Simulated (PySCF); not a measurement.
Gas-phase reaction: 6 GeCl₂ + 4 H₂ = 3 GeCl₄ + Ge₃H₈

Computed with PySCF and rigid-rotor harmonic-oscillator thermochemistry at 1 bar. † marks an energy on the PBE0/def2-TZVP geometry and frequencies. MP2 freezes the core. All species are closed-shell singlets. B3LYP is the form with VWN-RPA correlation. Ge: all electrons, no relativistic terms. MP2 isn't extrapolated to the basis-set limit; its ΔH°(298 K) is -510.0 kJ in def2-SVP and -467.5 kJ in def2-TZVPP. The harmonic model lacks anharmonicity and excited electronic states, which grow with temperature; levels with a mode under 35 cm⁻¹ are left out. Internal rotation in Ge₃H₈ is treated as a harmonic vibration of one conformer, which makes the entropy rough.

```json
[
 {"level": "B3LYP/def2-TZVP†", "ΔE electronic, kJ": "-176", "ΔH°(298 K), kJ": "-133", "ΔS°(298 K), J/K": "-861", "ΔG°(1000 K), kJ": "721"},
 {"level": "BLYP/def2-TZVP†", "ΔE electronic, kJ": "-32", "ΔH°(298 K), kJ": "11", "ΔS°(298 K), J/K": "-861", "ΔG°(1000 K), kJ": "865"},
 {"level": "HF/def2-TZVP†", "ΔE electronic, kJ": "-385", "ΔH°(298 K), kJ": "-342", "ΔS°(298 K), J/K": "-861", "ΔG°(1000 K), kJ": "512"},
 {"level": "M06-2X/def2-TZVP†", "ΔE electronic, kJ": "-366", "ΔH°(298 K), kJ": "-323", "ΔS°(298 K), J/K": "-861", "ΔG°(1000 K), kJ": "531"},
 {"level": "MP2/def2-TZVPP†", "ΔE electronic, kJ": "-511", "ΔH°(298 K), kJ": "-468", "ΔS°(298 K), J/K": "-861", "ΔG°(1000 K), kJ": "387"},
 {"level": "PBE/def2-TZVP†", "ΔE electronic, kJ": "-244", "ΔH°(298 K), kJ": "-201", "ΔS°(298 K), J/K": "-861", "ΔG°(1000 K), kJ": "654"},
 {"level": "ωB97X-V/def2-TZVP†", "ΔE electronic, kJ": "-445", "ΔH°(298 K), kJ": "-402", "ΔS°(298 K), J/K": "-861", "ΔG°(1000 K), kJ": "452"}
]
```
ΔH° is lowest at MP2/def2-TZVPP† and highest at BLYP/def2-TZVP†. No reference value is set beside these.
